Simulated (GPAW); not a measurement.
## Ag L₃ ELNES/XANES of Ti3Ag (P4/mmm) from DFT

What does one-electron theory with a core hole give for the Ag L₃ edge of Ti3Ag (P4/mmm)?

Method: X-ray absorption from dipole matrix elements to empty bands, plane-wave PAW revPBE, in GPAW 26.7.0.

Most raw output is cut from this account.

### 1. The starting structure

The structure is tetragonal, space group P4/mmm (No. 123). The conventional cell has a = 4.187 Å, b = 4.187 Å, c = 3.950 Å, α = 90.00°, β = 90.00°, γ = 90.00°. Ag has 12 Ti at 2.88 to 2.96 Å nearest. Nearest to Ti lie 8 Ti at 2.88 Å and 4 Ag at 2.96 Å. Ti has 4 Ag at 2.88 Å and 8 Ti at 2.88 to 2.96 Å nearest. Farther neighbours are not listed.

Coordinates:

```cif
data_structure
_symmetry_space_group_name_H-M 'P4/mmm'
_symmetry_Int_Tables_number 123
_cell_length_a 4.1870
_cell_length_b 4.1870
_cell_length_c 3.9500
_cell_angle_alpha 90.000
_cell_angle_beta 90.000
_cell_angle_gamma 90.000
_cell_volume 69.25
loop_
_atom_site_label
_atom_site_type_symbol
_atom_site_symmetry_multiplicity
_atom_site_Wyckoff_symbol
_atom_site_fract_x
_atom_site_fract_y
_atom_site_fract_z
_atom_site_occupancy
Ag1 Ag 1 a 0.00000 0.00000 0.00000 1
Ti1 Ti 1 c 0.50000 0.50000 0.00000 1
Ti2 Ti 2 e 0.50000 0.00000 0.50000 1
```

### 2. Ground state of the crystal

A plain self-consistent run shows whether there is a gap, which decides the set-up of the core-hole run.

File scf.py:

```python
import numpy as np
from ase import Atoms
from ase.parallel import parprint, paropen
from gpaw import GPAW, PW, FermiDirac, Mixer, MixerDif, setup_paths
from gpaw.test import gen
setup_paths.insert(0, '.')
gen('Ag', name='nch2p', xcname='revPBE', corehole=(2, 1, 0), write_xml=True)
from gpaw.mpi import world
world.barrier()

atoms = Atoms('AgTi3',
    cell=[[4.187, 0, 0],
     [0, 4.187, 0],
     [0, 0, 3.95]],
    scaled_positions=[[0, 0, 0],
     [0.5, 0.5, 0],
     [0.5, 0, 0.5],
     [0, 0.5, 0.5]],
    pbc=True)
atoms.calc = calc = GPAW(legacy_gpaw=True, mode=PW(430), xc='revPBE', setups={0: 'nch2p'},
    kpts={'size': (6, 6, 6), 'gamma': True}, occupations=FermiDirac(0.05),
    charge=0, mixer=Mixer(0.1, 5, 50), maxiter=150,
    convergence={'density': 0.0001}, txt='scf.txt')
energy = atoms.get_potential_energy() + calc.get_reference_energy()
ef = calc.get_fermi_level()
out = dict(energy=energy, fermi=ef, forces=atoms.get_forces().tolist())
parprint(f'all-electron energy {energy:.4f} eV, Fermi level {ef:.4f} eV')
ev = np.array([[calc.get_eigenvalues(k, s) for k in range(len(calc.get_ibz_k_points()))] for s in range(calc.get_number_of_spins())])
out['homo'], out['lumo'], out['counts'] = ev[ev < ef].max(), ev[ev > ef].min(), sorted(set((ev < ef).sum((0, 2)).tolist()))
out['filled'] = (ev[:, 0] < ef).sum(1).tolist()
import json
with paropen('out.json', 'w') as f:
    json.dump(out, f)
```

Launch:

```bash
> OMP_NUM_THREADS=1 mpirun -n 4 gpaw python scf.py
```

Wall time 15 s (4 MPI ranks of Arm Neoverse V2, shared host); peak memory 0.19 GiB.

The mesh shows no gap, so the system is treated as a metal and the core electron is put at the Fermi level (neutral cell).

### 3. Spectrum without a core hole, Ag atom 1

This cheap baseline ignores the attraction of the hole: it shows the absorber's empty states as they are in the ground state. The data set with a hole of occupation 0 only carries the core orbital.

The absorber has 8 Ti at 2.88 Å and 4 Ti at 2.96 Å (distorted cuboctahedral, site symmetry 4/mmm).

File xas.py:

```python
import numpy as np
from ase import Atoms
from ase.parallel import parprint, paropen
from gpaw import GPAW, PW, FermiDirac, Mixer, MixerDif, setup_paths
from gpaw.test import gen
setup_paths.insert(0, '.')
gen('Ag', name='nch2p', xcname='revPBE', corehole=(2, 1, 0), write_xml=True)
from gpaw.mpi import world
world.barrier()

atoms = Atoms('AgTi3',
    cell=[[4.187, 0, 0],
     [0, 4.187, 0],
     [0, 0, 3.95]],
    scaled_positions=[[0, 0, 0],
     [0.5, 0.5, 0],
     [0.5, 0, 0.5],
     [0, 0.5, 0.5]],
    pbc=True)
atoms.calc = calc = GPAW(legacy_gpaw=True, mode=PW(430), xc='revPBE', setups={0: 'nch2p'},
    kpts={'size': (8, 8, 9), 'gamma': True}, occupations=FermiDirac(0.1),
    charge=0, mixer=Mixer(0.1, 5, 50), maxiter=150,
    convergence={'density': 0.0001}, txt='scf.txt')
energy = atoms.get_potential_energy() + calc.get_reference_energy()
ef = calc.get_fermi_level()
out = dict(energy=energy, fermi=ef, forces=atoms.get_forces().tolist())
parprint(f'all-electron energy {energy:.4f} eV, Fermi level {ef:.4f} eV')
ev = np.array([[calc.get_eigenvalues(k, s) for k in range(len(calc.get_ibz_k_points()))] for s in range(calc.get_number_of_spins())])
out['homo'], out['lumo'], out['counts'] = ev[ev < ef].max(), ev[ev > ef].min(), sorted(set((ev < ef).sum((0, 2)).tolist()))
out['filled'] = (ev[:, 0] < ef).sum(1).tolist()

from ase.units import Ha
from gpaw.xas import dipole_matrix_elements
nb = int(calc.get_number_of_electrons() / 2) + 59
top, nb = nb, nb + 8 + nb // 12
nscf = calc.fixed_density(kpts={'size': (5, 5, 5), 'gamma': True}, nbands=nb,
    convergence={'bands': top, 'eigenstates': 1e-5}, maxiter=60, txt='nscf.txt')
cell = atoms.cell.array
ops = [cell.T @ U.T @ np.linalg.inv(cell.T) for U in nscf.wfs.kd.symmetry.op_scc]
E = np.arange(-25, 34, 0.1)
fwhm = np.interp(E, [4, 25], [2.4, 3.5])
Y, X, zero, highest = 0, 0, 1e9, 1e9
for spin in range(nscf.get_number_of_spins()):
    wfs = nscf.wfs
    A = dipole_matrix_elements(wfs.setups[0])
    eps = np.zeros((wfs.kd.nibzkpts, nb))
    d = np.zeros((3, A.shape[1], wfs.kd.nibzkpts, nb), complex)
    for kpt in wfs.kpt_u:
        if kpt.s == spin and 0 in kpt.P_ani:
            eps[kpt.k] = kpt.eps_n * Ha
            d[:, :, kpt.k] = (kpt.weight * wfs.nspins / 2) ** 0.5 * np.inner(A, kpt.P_ani[0])
    world.sum(eps)
    world.sum(d)
    T = np.einsum('amkn,bmkn->abkn', d, d.conj()).real
    T = sum(np.einsum('ai,ijkn,bj->abkn', R, T, R) for R in ops) / len(ops)
    empty = eps > ef
    zero, highest = min(zero, eps[empty].min()), min(highest, eps[:, top - 1].min())
    lines = [(eps, T, empty)] if spin == 0 else lines + [(eps, T, empty)]
for eps, T, empty in lines:
    f = np.einsum('aakn->akn', T).reshape(3, -1)
    x = eps.ravel() - zero
    w = np.interp(x, E, fwhm) / 2.35482
    g = np.exp(-0.5 * ((E[:, None] - x) / w) ** 2) / (w * (2 * np.pi) ** 0.5)
    Y = Y + (f * empty.ravel()) @ g.T
    X = X + (f * ~empty.ravel()) @ g.T
out.update(E=E.round(2).tolist(), xas=Y.tolist(), xes=X.tolist(), zero=zero, valid=highest - zero, nk=len(eps), nb=nb)
for i in range(0, len(E), 10):
    parprint(f'{E[i]:7.2f}', *(f'{v:10.3e}' for v in Y[:, i]))
import json
with paropen('out.json', 'w') as f:
    json.dump(out, f)
```

Launch:

```bash
> OMP_NUM_THREADS=1 mpirun -n 4 gpaw python xas.py
```

Run time: 33 s. Hardware: 4 MPI ranks; peak memory 0.24 GiB; 2.2 min of CPU time.

The Ag L₃ spectrum, Ag atom 1, no core hole (energy from the lowest empty level; intensity scaled to a mean of 1 over the first 20 eV; polarised curves are means over the symmetry-equivalent atoms):

```csv
E (eV),isotropic,ε ⊥ c,ε ∥ c
-2.0,0.06,0.06,0.05
-1.4,0.19,0.19,0.17
-0.8,0.44,0.46,0.41
-0.2,0.81,0.83,0.75
0.4,1.17,1.20,1.11
1.0,1.45,1.48,1.40
1.6,1.65,1.67,1.61
2.2,1.71,1.72,1.69
2.8,1.53,1.53,1.52
3.4,1.14,1.13,1.15
4.0,0.75,0.74,0.76
4.6,0.51,0.51,0.52
5.2,0.43,0.43,0.44
5.8,0.44,0.44,0.45
6.4,0.51,0.50,0.52
7.0,0.63,0.62,0.66
7.6,0.79,0.77,0.82
8.2,0.94,0.93,0.97
8.8,1.06,1.05,1.08
9.4,1.14,1.13,1.14
10.0,1.17,1.18,1.16
10.6,1.20,1.21,1.18
11.2,1.21,1.22,1.19
11.8,1.20,1.20,1.20
12.4,1.16,1.15,1.18
13.0,1.10,1.08,1.14
13.6,1.04,1.03,1.07
14.2,0.99,0.98,1.00
14.8,0.94,0.94,0.93
15.4,0.90,0.91,0.88
16.0,0.88,0.89,0.85
16.6,0.89,0.90,0.86
17.2,0.92,0.93,0.90
17.8,0.94,0.95,0.92
18.4,0.93,0.93,0.92
19.0,0.88,0.89,0.87
19.6,0.83,0.84,0.81
20.2,0.80,0.81,0.77
20.8,0.82,0.83,0.79
21.4,0.88,0.89,0.86
22.0,0.96,0.96,0.96
22.6,1.04,1.04,1.05
23.2,1.10,1.09,1.12
23.8,1.12,1.11,1.15
24.4,1.11,1.09,1.16
25.0,1.08,1.05,1.13
25.6,1.03,1.00,1.09
26.2,0.97,0.94,1.02
26.8,0.91,0.88,0.96
27.4,0.85,0.83,0.90
28.0,0.81,0.79,0.84
28.6,0.78,0.77,0.80
29.2,0.77,0.77,0.78
29.8,0.78,0.79,0.77
30.4,0.81,0.83,0.77
31.0,0.83,0.85,0.77
31.6,0.83,0.86,0.77
```

Main maxima below 30 eV (height): 2.0 eV (1.71), 11.2 eV (1.21), 18.0 eV (0.94) and 24.0 eV (1.12). At an L edge the dipole rule selects empty d and s states; the absorber's d shell is nominally full, so the onset shows only d character mixed into the empty bands.

The same matrix elements for filled bands give the Ag L₃ emission of Ag atom 1 (ground-state approximation; energy from the lowest empty level, largest value 1):

| E (eV) | emission |
| --- | --- |
| -24.00 | 0.00 |
| -23.25 | 0.00 |
| -22.50 | 0.00 |
| -21.75 | 0.00 |
| -21.00 | 0.00 |
| -20.25 | 0.00 |
| -19.50 | 0.00 |
| -18.75 | 0.00 |
| -18.00 | 0.00 |
| -17.25 | 0.00 |
| -16.50 | 0.00 |
| -15.75 | 0.00 |
| -15.00 | 0.00 |
| -14.25 | 0.00 |
| -13.50 | 0.00 |
| -12.75 | 0.00 |
| -12.00 | 0.00 |
| -11.25 | 0.00 |
| -10.50 | 0.00 |
| -9.75 | 0.00 |
| -9.00 | 0.00 |
| -8.25 | 0.01 |
| -7.50 | 0.06 |
| -6.75 | 0.26 |
| -6.00 | 0.66 |
| -5.25 | 0.98 |
| -4.50 | 0.87 |
| -3.75 | 0.48 |
| -3.00 | 0.17 |
| -2.25 | 0.07 |
| -1.50 | 0.05 |
| -0.75 | 0.05 |
| 0.00 | 0.04 |
| 0.75 | 0.02 |
| 1.50 | 0.01 |
| 2.25 | 0.00 |
| 3.00 | 0.00 |

Emission maxima: -5.0 eV (1.00).

### 4. Supercell without a hole, the energy reference

The photon energy needs a difference of total energies, so the cell and mesh of the coming hole run are first run without a hole.

scf.py, as its differences from that of step 2:

```diff
@@ -10,6 +10,6 @@
 
-atoms = Atoms('AgTi3',
-    cell=[[4.187, 0, 0],
-     [0, 4.187, 0],
-     [0, 0, 3.95]],
+atoms = Atoms('Ag4Ti12',
+    cell=[[-4.187, -4.187, -3.95],
+     [4.187, 4.187, -3.95],
+     [4.187, -4.187, -3.95]],
     scaled_positions=[[0, 0, 0],
@@ -17,6 +17,18 @@
      [0.5, 0, 0.5],
-     [0, 0.5, 0.5]],
+     [0, 0.5, 0.5],
+     [0.75, 0.25, 0],
+     [0.25, 0.75, 0],
+     [0.25, 0.25, 0.5],
+     [0.75, 0.75, 0.5],
+     [0.5, 0.75, 0.25],
+     [0, 0.25, 0.25],
+     [0, 0.75, 0.75],
+     [0.5, 0.25, 0.75],
+     [0.75, 0, 0.75],
+     [0.25, 0.5, 0.75],
+     [0.25, 0, 0.25],
+     [0.75, 0.5, 0.25]],
     pbc=True)
 atoms.calc = calc = GPAW(legacy_gpaw=True, mode=PW(430), xc='revPBE', setups={0: 'nch2p'},
-    kpts={'size': (6, 6, 6), 'gamma': True}, occupations=FermiDirac(0.05),
+    kpts={'size': (3, 3, 3), 'gamma': True}, occupations=FermiDirac(0.1),
     charge=0, mixer=Mixer(0.1, 5, 50), maxiter=150,
```

Launch:

```bash
> OMP_NUM_THREADS=1 mpirun -n 4 gpaw python scf.py
```

Wall time 71 s (4 MPI ranks); peak memory 0.3 GiB.

Reference energy: -857229.102 eV with the cores included.

### 5. Spectrum with XCH, Ag atom 1

The holes are 7.1 Å apart. In GPAW the data set carries the hole's charge, so charge=0 means a charged cell and charge=-1 a neutral one. The excited electron is kept in the cell, where it fills the lowest empty states and screens the hole. After the field has converged, empty bands are computed with the density fixed and the dipole matrix elements are summed.

xas.py, as its differences from that of step 3:

```diff
@@ -6,3 +6,3 @@
 setup_paths.insert(0, '.')
-gen('Ag', name='nch2p', xcname='revPBE', corehole=(2, 1, 0), write_xml=True)
+gen('Ag', name='fch2p', xcname='revPBE', corehole=(2, 1, 1), write_xml=True)
 from gpaw.mpi import world
@@ -10,6 +10,6 @@
 
-atoms = Atoms('AgTi3',
-    cell=[[4.187, 0, 0],
-     [0, 4.187, 0],
-     [0, 0, 3.95]],
+atoms = Atoms('Ag4Ti12',
+    cell=[[-4.187, -4.187, -3.95],
+     [4.187, 4.187, -3.95],
+     [4.187, -4.187, -3.95]],
     scaled_positions=[[0, 0, 0],
@@ -17,7 +17,19 @@
      [0.5, 0, 0.5],
-     [0, 0.5, 0.5]],
+     [0, 0.5, 0.5],
+     [0.75, 0.25, 0],
+     [0.25, 0.75, 0],
+     [0.25, 0.25, 0.5],
+     [0.75, 0.75, 0.5],
+     [0.5, 0.75, 0.25],
+     [0, 0.25, 0.25],
+     [0, 0.75, 0.75],
+     [0.5, 0.25, 0.75],
+     [0.75, 0, 0.75],
+     [0.25, 0.5, 0.75],
+     [0.25, 0, 0.25],
+     [0.75, 0.5, 0.25]],
     pbc=True)
-atoms.calc = calc = GPAW(legacy_gpaw=True, mode=PW(430), xc='revPBE', setups={0: 'nch2p'},
-    kpts={'size': (8, 8, 9), 'gamma': True}, occupations=FermiDirac(0.1),
-    charge=0, mixer=Mixer(0.1, 5, 50), maxiter=150,
+atoms.calc = calc = GPAW(legacy_gpaw=True, mode=PW(430), xc='revPBE', setups={0: 'fch2p'},
+    kpts={'size': (3, 3, 3), 'gamma': True}, occupations=FermiDirac(0.1),
+    charge=-1, mixer=Mixer(0.1, 5, 50), maxiter=150,
     convergence={'density': 0.0001}, txt='scf.txt')
@@ -33,5 +45,5 @@
 from gpaw.xas import dipole_matrix_elements
-nb = int(calc.get_number_of_electrons() / 2) + 59
+nb = int(calc.get_number_of_electrons() / 2) + 227
 top, nb = nb, nb + 8 + nb // 12
-nscf = calc.fixed_density(kpts={'size': (5, 5, 5), 'gamma': True}, nbands=nb,
+nscf = calc.fixed_density(kpts={'size': (4, 4, 4), 'gamma': True}, nbands=nb,
     convergence={'bands': top, 'eigenstates': 1e-5}, maxiter=60, txt='nscf.txt')
@@ -39,3 +51,3 @@
 ops = [cell.T @ U.T @ np.linalg.inv(cell.T) for U in nscf.wfs.kd.symmetry.op_scc]
-E = np.arange(-25, 34, 0.1)
+E = np.arange(-6, 34, 0.1)
 fwhm = np.interp(E, [4, 25], [2.4, 3.5])
```

Launch:

```bash
> OMP_NUM_THREADS=1 mpirun -n 4 gpaw python xas.py
```

Run time: 6 min. Hardware: 4 MPI ranks; peak memory 0.63 GiB; 24 min of CPU time.

The Ag L₃ spectrum, Ag atom 1, excited-electron core hole (neutral cell) (energy from the lowest empty level; intensity scaled to a mean of 1 over the first 20 eV; polarised curves are means over the symmetry-equivalent atoms):

| E (eV) | isotropic | ε ⊥ c | ε ∥ c |
| --- | --- | --- | --- |
| -2.0 | 0.03 | 0.03 | 0.02 |
| -1.4 | 0.09 | 0.09 | 0.08 |
| -0.8 | 0.23 | 0.24 | 0.21 |
| -0.2 | 0.45 | 0.46 | 0.42 |
| 0.4 | 0.71 | 0.72 | 0.68 |
| 1.0 | 0.97 | 0.97 | 0.95 |
| 1.6 | 1.16 | 1.17 | 1.16 |
| 2.2 | 1.22 | 1.22 | 1.23 |
| 2.8 | 1.08 | 1.07 | 1.09 |
| 3.4 | 0.80 | 0.79 | 0.81 |
| 4.0 | 0.54 | 0.53 | 0.55 |
| 4.6 | 0.42 | 0.41 | 0.42 |
| 5.2 | 0.42 | 0.41 | 0.42 |
| 5.8 | 0.48 | 0.48 | 0.49 |
| 6.4 | 0.59 | 0.58 | 0.61 |
| 7.0 | 0.74 | 0.72 | 0.77 |
| 7.6 | 0.91 | 0.89 | 0.95 |
| 8.2 | 1.08 | 1.07 | 1.11 |
| 8.8 | 1.23 | 1.22 | 1.23 |
| 9.4 | 1.33 | 1.33 | 1.31 |
| 10.0 | 1.38 | 1.39 | 1.36 |
| 10.6 | 1.37 | 1.38 | 1.36 |
| 11.2 | 1.33 | 1.33 | 1.34 |
| 11.8 | 1.29 | 1.28 | 1.30 |
| 12.4 | 1.24 | 1.23 | 1.27 |
| 13.0 | 1.20 | 1.19 | 1.22 |
| 13.6 | 1.14 | 1.13 | 1.16 |
| 14.2 | 1.08 | 1.08 | 1.09 |
| 14.8 | 1.03 | 1.03 | 1.02 |
| 15.4 | 1.00 | 1.01 | 0.97 |
| 16.0 | 1.00 | 1.02 | 0.96 |
| 16.6 | 1.03 | 1.06 | 0.99 |
| 17.2 | 1.08 | 1.10 | 1.05 |
| 17.8 | 1.10 | 1.11 | 1.08 |
| 18.4 | 1.08 | 1.08 | 1.07 |
| 19.0 | 1.02 | 1.02 | 1.02 |
| 19.6 | 0.96 | 0.97 | 0.95 |
| 20.2 | 0.95 | 0.96 | 0.93 |
| 20.8 | 1.00 | 1.01 | 0.97 |
| 21.4 | 1.10 | 1.11 | 1.08 |
| 22.0 | 1.22 | 1.22 | 1.21 |
| 22.6 | 1.31 | 1.30 | 1.33 |
| 23.2 | 1.36 | 1.33 | 1.40 |
| 23.8 | 1.35 | 1.32 | 1.41 |
| 24.4 | 1.30 | 1.27 | 1.37 |
| 25.0 | 1.23 | 1.20 | 1.30 |
| 25.6 | 1.15 | 1.12 | 1.22 |
| 26.2 | 1.08 | 1.05 | 1.14 |
| 26.8 | 1.02 | 0.99 | 1.07 |
| 27.4 | 0.97 | 0.95 | 1.01 |
| 28.0 | 0.94 | 0.93 | 0.96 |
| 28.6 | 0.93 | 0.93 | 0.92 |
| 29.2 | 0.94 | 0.95 | 0.91 |
| 29.8 | 0.96 | 0.98 | 0.91 |
| 30.4 | 0.98 | 1.01 | 0.92 |
| 31.0 | 0.99 | 1.02 | 0.92 |
| 31.6 | 0.98 | 1.01 | 0.91 |

Main maxima below 30 eV (height): 2.0 eV (1.23), 10.2 eV (1.38), 17.8 eV (1.10) and 23.4 eV (1.36). 

### 6. Spectrum with FCH, Ag atom 1

The holes are 7.1 Å apart. In GPAW the data set carries the hole's charge, so charge=0 means a charged cell and charge=-1 a neutral one. The excited electron is left out and a uniform background balances the charge. After the field has converged, empty bands are computed with the density fixed and the dipole matrix elements are summed.

Changed against the first core-hole run: core hole to FCH.

xas.py, as its differences from that of step 5:

```diff
@@ -33,3 +33,3 @@
     kpts={'size': (3, 3, 3), 'gamma': True}, occupations=FermiDirac(0.1),
-    charge=-1, mixer=Mixer(0.1, 5, 50), maxiter=150,
+    charge=0, mixer=Mixer(0.1, 5, 50), maxiter=150,
     convergence={'density': 0.0001}, txt='scf.txt')
```

Wall time 5.9 min (4 MPI ranks); peak memory 0.62 GiB; 24 min of CPU time.

```csv
E (eV),first run,this run
-2.0,0.03,0.03
-1.0,0.17,0.18
0.0,0.53,0.55
1.0,0.97,0.97
2.0,1.23,1.23
3.0,0.99,1.00
4.0,0.54,0.55
5.0,0.41,0.40
6.0,0.51,0.51
7.0,0.74,0.72
8.0,1.03,1.01
9.0,1.26,1.25
10.0,1.38,1.37
11.0,1.35,1.35
12.0,1.27,1.28
13.0,1.20,1.21
14.0,1.10,1.11
15.0,1.02,1.02
16.0,1.00,1.00
17.0,1.07,1.06
18.0,1.10,1.10
19.0,1.02,1.03
20.0,0.95,0.95
21.0,1.03,1.02
22.0,1.22,1.20
23.0,1.35,1.34
24.0,1.34,1.34
25.0,1.23,1.24
26.0,1.11,1.12
27.0,1.00,1.01
28.0,0.94,0.94
29.0,0.93,0.93
30.0,0.97,0.97
31.0,0.99,0.99
32.0,0.96,0.97
```

Against the first run the r.m.s. difference is 1 %. The highest intensity below 24 eV goes from 10.2 eV (1.38) to 10.4 eV (1.38).

The photon energy of the zero moves by +0.01 eV.

### 7. Spectrum with HCH, Ag atom 1

The holes are 7.1 Å apart. The data set carries half a charge, which charge=0 leaves uncompensated but for the background. Half a hole is Slater's transition state, a compromise that weakens the attraction. After the field has converged, empty bands are computed with the density fixed and the dipole matrix elements are summed.

Changed against the first core-hole run: core hole from full to half.

xas.py, as its differences from that of step 6:

```diff
@@ -6,3 +6,3 @@
 setup_paths.insert(0, '.')
-gen('Ag', name='fch2p', xcname='revPBE', corehole=(2, 1, 1), write_xml=True)
+gen('Ag', name='hch2p', xcname='revPBE', corehole=(2, 1, 0.5), write_xml=True)
 from gpaw.mpi import world
@@ -31,3 +31,3 @@
     pbc=True)
-atoms.calc = calc = GPAW(legacy_gpaw=True, mode=PW(430), xc='revPBE', setups={0: 'fch2p'},
+atoms.calc = calc = GPAW(legacy_gpaw=True, mode=PW(430), xc='revPBE', setups={0: 'hch2p'},
     kpts={'size': (3, 3, 3), 'gamma': True}, occupations=FermiDirac(0.1),
```

Run time: 6.1 min. Hardware: 4 MPI ranks; peak memory 0.62 GiB.

```csv
E (eV),first run,this run
-2.0,0.03,0.04
-1.0,0.17,0.23
0.0,0.53,0.68
1.0,0.97,1.17
2.0,1.23,1.45
3.0,0.99,1.20
4.0,0.54,0.64
5.0,0.41,0.42
6.0,0.51,0.48
7.0,0.74,0.68
8.0,1.03,0.95
9.0,1.26,1.17
10.0,1.38,1.29
11.0,1.35,1.29
12.0,1.27,1.23
13.0,1.20,1.17
14.0,1.10,1.08
15.0,1.02,0.98
16.0,1.00,0.94
17.0,1.07,0.99
18.0,1.10,1.03
19.0,1.02,0.97
20.0,0.95,0.88
21.0,1.03,0.92
22.0,1.22,1.08
23.0,1.35,1.22
24.0,1.34,1.25
25.0,1.23,1.17
26.0,1.11,1.06
27.0,1.00,0.96
28.0,0.94,0.88
29.0,0.93,0.86
30.0,0.97,0.88
31.0,0.99,0.91
32.0,0.96,0.90
```

Against the first run the r.m.s. difference is 9 %. Another feature, at 2.2 eV (1.45), becomes the highest below 24 eV; the one at 10.2 eV (1.38) is now at 10.6 eV (1.31).

### 8. Supercell without a hole, the energy reference

The cutoff changes for the next run, so it gets a reference energy of its own.

scf.py, as its differences from that of step 4:

```diff
@@ -31,3 +31,3 @@
     pbc=True)
-atoms.calc = calc = GPAW(legacy_gpaw=True, mode=PW(430), xc='revPBE', setups={0: 'nch2p'},
+atoms.calc = calc = GPAW(legacy_gpaw=True, mode=PW(300), xc='revPBE', setups={0: 'nch2p'},
     kpts={'size': (3, 3, 3), 'gamma': True}, occupations=FermiDirac(0.1),
```

Launch:

```bash
> OMP_NUM_THREADS=1 mpirun -n 4 gpaw python scf.py
```

It took 48 s on 4 MPI ranks; peak memory 0.27 GiB.

Reference energy: -857225.382 eV with the cores included.

[end of part 1 of 2]

[Logs are printed without paths, hosts, clocks, repeated set-up lines and the standing remarks that a program may print on its own settings, such as how far it seeks lower states.]

[Hosts, paths, dates, database ids (printed as entryN), source tags and the programs' standing remarks are cut or masked in the printed files.]

[Lists of maxima count a maximum above −3 eV only where it reaches 4 % of the highest in the window and stands out from its surroundings by 2 % of it (1.5 % where it reaches 55 %); shoulders and weaker maxima are passed over, and of the rest the first, up to two pre-edge ones and the few strongest are named.]
